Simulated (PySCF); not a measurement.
Gas-phase reaction: F + 2 CF2 ⇌ C2F5

Energies from PySCF, thermal terms from the rigid-rotor harmonic-oscillator model, ideal gas at 1 bar. † marks an energy on the PBE0/def2-TZVP geometry and frequencies; other levels use their own. 6-31G* has spherical d functions here. Open shells (unrestricted): F (multiplicity 2, electronic degeneracy 6), C2F5 (multiplicity 2); the rest are closed-shell singlets. Spin-orbit splitting is ignored; it lowers the true energy and changes the entropy of F. B3LYP is the form with VWN-RPA correlation. C2F5: computed as isolated molecules; such fragments, hydroxides, amides, oligomers or adducts are transient or little studied in the gas. The harmonic model lacks anharmonicity and excited electronic states, which grow with temperature; levels with a mode under 35 cm⁻¹ are left out. Internal rotation in C2F5 is treated as a harmonic vibration of one conformer, which makes the entropy rough.

| level | ΔE electronic, kJ | ΔH°(298 K), kJ | ΔS°(298 K), J/K | ΔG°(800 K), kJ |
|---|---|---|---|---|
| B3LYP/6-31G* | -643 | -623 | -299 | -385 |
| B3LYP/def2-TZVP† | -601 | -581 | -301 | -340 |
| PBE/def2-SVP | -697 | -678 | -299 | -440 |
| PBE/def2-TZVP† | -646 | -626 | -301 | -386 |
| PBE0/def2-SVP† | -692 | -672 | -301 | -432 |
| LDA/def2-TZVP† | -795 | -775 | -301 | -535 |
| ωB97X-V/def2-TZVP† | -624 | -604 | -301 | -364 |
ΔH° is lowest at LDA/def2-TZVP† and highest at B3LYP/def2-TZVP†. No reference value is set beside these.
